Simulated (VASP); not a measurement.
# RbAu5: molecular dynamics, part 3 of 3

How do the atoms of RbAu5 move at these temperatures? The start is a cell from a database of measured crystal structures.

VASP 6.6.1, plane waves and PAW; the level of theory is named at each step.

So far. Step 2 (Relax the host): The run ended after 3 ionic steps, 0.001 eV below its first step, once forces and stress met EDIFFG = -0.02.

**3. Molecular dynamics (continued)**

Level of this step: molecular dynamics on a force field learned on the fly from PBEsol, most frames from the fitted field; plane waves and PAW (Au, Rb_pv) (VASP).

From OUTCAR (step 3):

```text
 Found      8 irreducible k-points:

   k-points           NKPTS =      8   k-points in BZ     NKDIM =      8   number of bands    NBANDS=    153

   dimension x,y,z NGX =    40 NGY =   40 NGZ =   28
   dimension x,y,z NGXF=    80 NGYF=   80 NGZF=   56

   ENCUT  =  220.0 eV  16.17 Ry    4.02 a.u.  13.19 13.19  8.79*2*pi/ulx,y,z

   NELECT =     248.0000    total number of electrons

 E-fermi :   5.4257

 k-point     1 :       0.0000    0.0000    0.0000
  band No.  band energies     occupation
    ...
    120       4.0758      2.00000
    121       4.2606      1.99997
    122       4.5687      1.99950
    123       4.6849      1.99845
    124       4.8739      1.99043
    125       5.5503      0.46137
    126       5.6309      0.24180
    127       6.3110      0.00038
    128       6.3813      0.00019
    129       6.8767      0.00000
    ...

 k-point     2 :       0.5000    0.0000   -0.0000
  band No.  band energies     occupation
    ...
    120       3.7813      2.00000
    121       4.5026      1.99973
    122       4.8043      1.99510
    123       4.9252      1.98432
    124       4.9855      1.97209
    125       5.7170      0.11287
    126       5.8766      0.02522
    127       6.0660      0.00408
    128       6.2586      0.00064
    129       6.7564      0.00001
    ...

  Total       -3.9827783      5.1151296     -0.6545828      2.7112734     -0.3515215      0.3794714
  in kB      -12.5420919     16.1079580     -2.0613342      8.5380200     -1.1069696      1.1949861
  external PRESSURE =       0.5015106 kB  Pullay stress =       0.0000000 kB

  energy-cutoff  :      220.00
  volume of cell :      508.78
      direct lattice vectors                 reciprocal lattice vectors
    -8.627081204  4.980847656  4.440080629     0.000000000  0.100384520  0.112610568
     8.627081204 -4.980847656  4.440080629     0.086935544  0.050192260  0.112610568
     2.875693735  4.980847656 -4.440080629     0.086935544  0.150576780  0.000000000

 POSITION                                       TOTAL-FORCE (eV/Angst)
 -----------------------------------------------------------------------------------
     -1.20482      2.34632      2.07623         0.160183     -0.184236     -1.189703
      6.97573     -2.71936      2.44316         0.859656      0.733563     -1.843576
     -4.09699      7.24821      2.33427        -0.420713      1.102737      0.057149
      4.67857      2.01294      2.32566        -0.673080      1.551064     -0.276698
      1.65631      2.62101      2.30883        -1.211335     -0.354787     -0.456820
      1.46761      2.32375      6.63505        -0.434686      0.527082     -0.993402
      4.33363     -2.42942      2.25716        -0.514841     -0.558853     -0.174643
     -4.17250      2.79097      2.16635        -0.046109     -1.062933     -0.134973
      3.01902     -0.00532      2.04216        -1.153323     -0.399298      1.191870
     -5.47985      5.03902      2.25605        -1.155300     -0.045322      0.608827
     -0.50997      4.72621      2.12591         1.568427      2.869672     -0.629539
      0.26579      5.20292     -2.09906        -1.284998     -1.592867     -1.935626
      2.72872      1.79738      0.03054         0.738617     -0.158073     -0.092417
      2.85342      1.63484      4.42985         0.400228     -0.402886      0.240739
     -2.68522      1.98292      4.22888        -0.941240     -0.214828      2.287411
      8.37966      1.50788     -0.02758        -0.246722     -0.297067      1.084299
      0.04524      3.38148     -0.30057        -0.241948     -0.830986      2.072214
     -0.25692      3.59857      4.46509         0.659000     -0.963808      1.357065
     -2.97961      8.20949      0.04859         0.055347      0.060394     -0.504785
      2.59864     -1.44521      4.56686         0.308296     -0.406667     -0.632417
      2.61768      4.95389      4.13897         0.991093     -0.017281      0.450716
     -0.37000      0.22108      4.47369         1.877340     -0.649288      0.439256
     -2.88488      4.94252      0.10660         0.190894     -0.145478     -0.379504
      5.55365     -0.19296      0.36219         0.519140      1.417687     -0.546389
 -----------------------------------------------------------------------------------
    total drift:                                0.003925     -0.022460     -0.000947

  FREE ENERGIE OF THE ION-ELECTRON SYSTEM (eV)
  ---------------------------------------------------
  free  energy   TOTEN  =       -81.0323819429 eV

  energy  without entropy=      -80.8993346271  energy(sigma->0) =      -80.96585829

[... 7 further parts left out ...]
```

Rows from the run:

```
time (fs)  T (K)  potential (meV/atom)
      2.0   1178                   0.0
    164.0   1284                 219.1
    340.0   1245                 219.1
    504.0    711                 124.1
    666.0   1379                 148.3
    830.0   1238                 214.5
   1006.0   1144                 129.3
   1168.0   1091                 124.0
   1332.0    904                 219.2
   1494.0   1179                 137.0
   1670.0   1528                 121.8
   1834.0   1414                 196.2
   1996.0   1164                 102.2
   2160.0    875                 147.1
   2336.0    951                 146.1
   2500.0   1035                 179.1
```

Mean square displacement at the end: Au 0.11 Å², Rb 0.17 Å².

Positions (Å) at 2500.0 fs:

```xyz
24
Lattice="-8.627 4.981 4.440 8.627 -4.981 4.440 2.876 4.981 -4.440" Properties=species:S:1:pos:R:3 pbc="T T T"
Au   -1.145    2.141    2.194
Au    7.269   -2.466    2.326
Au    4.174    2.762   -2.000
Au    4.298    2.453    2.286
Au    1.709    2.630    2.070
Au    1.302    2.572   -2.111
Au    4.340   -2.463    2.251
Au   -4.253    2.731    2.222
Au    2.625   -0.036    2.193
Au   -5.557    5.130    2.220
Au   -0.912    4.774    2.066
Au    0.066    5.198   -2.332
Au    3.020    1.675   -0.024
Au    3.112    1.396    4.537
Au   -3.122    1.910    4.451
Au    8.709    1.363   -0.042
Au    0.134    3.615   -0.074
Au   -0.061    3.193    4.409
Au   -2.892    8.136    0.045
Au    2.974   -1.687    4.534
Rb   -5.601    9.623    0.140
Rb    2.975    4.922    0.005
Rb    5.727   -0.069    3.767
Rb    5.740    0.011    0.205
```

This step gave:

```yaml
electronic_cycles: 286
electrons: 248
mean_temperature_over_the_second_half: 1204 K
mean_potential_energy_over_the_second_half: -3.427 eV/atom
first_principles_steps: 27
```

Second half of the stage. The pair distribution g(r) by r; read off at these points:

```csv
r (Å),Au-Au,Au-Rb,Rb-Rb
0.04,0,0,0
0.21,0,0,0
0.47,0,0,0
0.64,0,0,0
0.90,0,0,0
1.07,0,0,0
1.24,0,0,0
1.50,0,0,0
1.67,0,0,0
1.84,0,0,0
2.10,0,0,0
2.27,0,0,0
2.53,1.07,0,0
2.70,4.19,0,0
2.79,4.43,0.071,0
2.87,3.59,0.201,0
3.13,0.965,2.22,0
3.30,0.576,3.32,0
3.47,0.288,3.98,0.153
3.73,0.074,2.93,0.265
3.90,0.024,1.56,0.243
4.16,0.196,0.374,0.854
4.33,0.453,0.138,0.689
4.50,0.762,0.055,0.456
4.76,1.50,0.041,0.734
4.93,1.72,0.327,0.38
5.10,1.78,0.894,0.567
5.36,1.43,1.97,1.35
5.53,1.22,2.15,2.42
5.79,0.86,1.17,1.98
5.96,0.747,0.577,2.18
```

From every step, with the plain mean of all displacements taken off; figures from the saved frames alone differ a little. The mean square displacement by time:

```csv
time (fs),Au (Å²),Rb (Å²)
100,0.111,0.0913
200,0.228,0.311
300,0.217,0.338
400,0.140,0.259
500,0.0813,0.0937
600,0.0772,0.0692
700,0.115,0.219
800,0.146,0.0970
900,0.116,0.244
1000,0.0642,0.185
1100,0.0635,0.0930
1200,0.0857,0.0949
1300,0.140,0.255
1400,0.111,0.253
1500,0.0750,0.094
1600,0.0797,0.0497
1700,0.0707,0.204
1800,0.124,0.147
1900,0.0615,0.0696
2000,0.0460,0.0960
2100,0.0720,0.172
2200,0.0936,0.0862
2300,0.0653,0.213
2400,0.0697,0.171
```

Root mean square errors on the training set, last refits. Fit errors, by row:

```
energy (eV/atom)  force (eV/Å)  stress (kbar)
         2.86e-4       0.02708          1.125
         3.07e-4        0.0237           1.06
         5.23e-4       0.02593          1.069
         8.53e-4       0.02693          1.058
         6.91e-4       0.02818          1.032
```

**4. Summary of results**

* stage 1 (csvr, 1200 to 1200 K): mean temperature over the second half 1204 K

**Reading.** Over the second half of the last stage the temperature averages 1204 K, against a target of 1200 K at its end. The stage lasts 2498 fs, and over its second half the mean square displacements average 0.085 Å² for Au and 0.15 Å² for Rb. In the last stage all atoms vibrate about fixed places. The run is short and the cell small, so averages carry sampling noise and a crystal can overheat past its melting point. Pair distances beyond half the cell's width count periodic images.

Measured cost of this study's runs, whether or not they are used above (VASP, PBEsol, RbAu5), all on 4 MPI ranks of AMD EPYC 7R43 (Zen 3), shared host:

| run | atoms | k-mesh | cutoff | wall time |
| --- | --- | --- | --- | --- |
| cell relaxation | 6 | 4×4×4 | 350 eV | 39 s |
| dynamics of 1250 steps and a learned force field | 24 | 2×2×2 | 220 eV | 23 min |

[Lines on the potential files, build, host, timing and source positions are cut from VASP's logs without a mark.]

[Logs are printed without paths, hosts, clocks, repeated set-up lines and the standing remarks that a program may print on its own settings, such as how far it seeks lower states.]

[Hosts, paths, dates, database ids (printed as entryN), source tags and the programs' standing remarks are cut or masked in the printed files.]

[Runs that stopped without an error message from VASP are left out.]
